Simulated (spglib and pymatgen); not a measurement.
Space group R-3m, hexagonal axes (No. 166); a = 3.2596 Å, b = 3.2596 Å, c = 31.8845 Å, α = 90.00°, β = 90.00°, γ = 120.00°

```tsv
atom	site	symmetry	x	y	z
Hf	6c	3m	0.0000	0.0000	0.1255
Hf	6c	3m	0.0000	0.0000	0.3762
C	6c	3m	0.0000	0.0000	0.2518
C	3b	-3m	0.0000	0.0000	0.5000
N	3a	-3m	0.0000	0.0000	0.0000
```

Task: Expand the sites to the full conventional cell.

Result: 24 atoms, in fractional coordinates:

```json
[
 {"atom": "Hf", "x": "0.0000", "y": "0.0000", "z": "0.1255"},
 {"atom": "Hf", "x": "0.0000", "y": "0.0000", "z": "0.8745"},
 {"atom": "Hf", "x": "0.3333", "y": "0.6667", "z": "0.5412"},
 {"atom": "Hf", "x": "0.3333", "y": "0.6667", "z": "0.7922"},
 {"atom": "Hf", "x": "0.6667", "y": "0.3333", "z": "0.2078"},
 {"atom": "Hf", "x": "0.6667", "y": "0.3333", "z": "0.4588"},
 {"atom": "Hf", "x": "0.0000", "y": "0.0000", "z": "0.3762"},
 {"atom": "Hf", "x": "0.0000", "y": "0.0000", "z": "0.6238"},
 {"atom": "Hf", "x": "0.3333", "y": "0.6667", "z": "0.0429"},
 {"atom": "Hf", "x": "0.3333", "y": "0.6667", "z": "0.2905"},
 {"atom": "Hf", "x": "0.6667", "y": "0.3333", "z": "0.7095"},
 {"atom": "Hf", "x": "0.6667", "y": "0.3333", "z": "0.9571"},
 {"atom": "C", "x": "0.0000", "y": "0.0000", "z": "0.2518"},
 {"atom": "C", "x": "0.0000", "y": "0.0000", "z": "0.7482"},
 {"atom": "C", "x": "0.3333", "y": "0.6667", "z": "0.4149"},
 {"atom": "C", "x": "0.3333", "y": "0.6667", "z": "0.9185"},
 {"atom": "C", "x": "0.6667", "y": "0.3333", "z": "0.0815"},
 {"atom": "C", "x": "0.6667", "y": "0.3333", "z": "0.5851"},
 {"atom": "C", "x": "0.0000", "y": "0.0000", "z": "0.5000"},
 {"atom": "C", "x": "0.3333", "y": "0.6667", "z": "0.1667"},
 {"atom": "C", "x": "0.6667", "y": "0.3333", "z": "0.8333"},
 {"atom": "N", "x": "0.0000", "y": "0.0000", "z": "0.0000"},
 {"atom": "N", "x": "0.3333", "y": "0.6667", "z": "0.6667"},
 {"atom": "N", "x": "0.6667", "y": "0.3333", "z": "0.3333"}
]
```

The structure is the DFT-relaxed one (GGA, GGA+U or r2SCAN) of Materials Project entry mp-1224399. Worked out with spglib and pymatgen to 0.01 Å.
